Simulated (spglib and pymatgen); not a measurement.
Total pair distribution g(r) of the ideal crystal, all pairs weighted alike, broadened by a Gaussian of σ = 0.08 Å:

(r (Å), g(r)): (2.0, 0.00); (2.1, 0.01); (2.2, 0.33); (2.3, 2.28); (2.4, 3.37); (2.5, 1.05); (2.6, 0.07); (2.7, 0.00); (2.8, 0.00); (2.9, 0.00); (3.0, 0.00); (3.1, 0.00); (3.2, 0.01); (3.3, 0.30); (3.4, 3.04); (3.5, 6.53); (3.6, 2.94); (3.7, 0.28); (3.8, 0.01); (3.9, 0.08); (4.0, 1.15); (4.1, 3.43); (4.2, 2.14); (4.3, 0.28); (4.4, 0.01); (4.5, 0.00); (4.6, 0.13); (4.7, 0.68); (4.8, 0.77); (4.9, 0.19); (5.0, 0.19); (5.1, 0.69); (5.2, 0.65); (5.3, 1.20); (5.4, 2.73); (5.5, 1.57); (5.6, 1.08); (5.7, 1.11); (5.8, 0.28); (5.9, 0.01); (6.0, 0.00)

Problem. To which candidate does the pair distribution belong?
A. Ba5P4, Cmce (No. 64), a = 16.7289 Å, b = 8.4306 Å, c = 8.5114 Å, α = β = γ = 90.00°
B. BaSi2, P6/mmm (No. 191), a = b = 4.1229 Å, c = 5.1389 Å, α = β = 90.00°, γ = 120.00°
C. SiO2, R-3, hexagonal axes (No. 148), a = b = 12.4918 Å, c = 7.1125 Å, α = β = 90.00°, γ = 120.00°
D. Si5Rh4, P2₁/m (No. 11), a = 5.9420 Å, b = 3.5298 Å, c = 12.3426 Å, α = γ = 90.00°, β = 100.12°

Solution. B, BaSi2, P6/mmm (No. 191), a = b = 4.1229 Å, c = 5.1389 Å, α = β = 90.00°, γ = 120.00°

Other candidates: Si5Rh4, DFT-relaxed, Materials Project mp-568792; Ba5P4, DFT-relaxed, Materials Project mp-1105231; SiO2, DFT-relaxed, Materials Project mp-559550.

Coordinates from mp-7701 of the Materials Project (computed, not measured). (spglib and pymatgen; tolerance 0.01 Å.)
